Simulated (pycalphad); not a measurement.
All values are pycalphad results on the COST 507 light-alloy database (1999) (1 atm), not direct measurements. These are 1990s assessments: newer ones move some temperatures and phases.

Question: How does the equilibrium phase assembly of Sn-12.78Al (at.%) change on cooling from 1600 K to 350 K?

Answer: 
```tsv
T (K)	phases above	phases below
683.6	liquid	fcc + liquid
502.4	fcc + liquid	bct (Sn) + fcc
```
Changes were sought between steps of 50 K, so a narrower field can be missed.
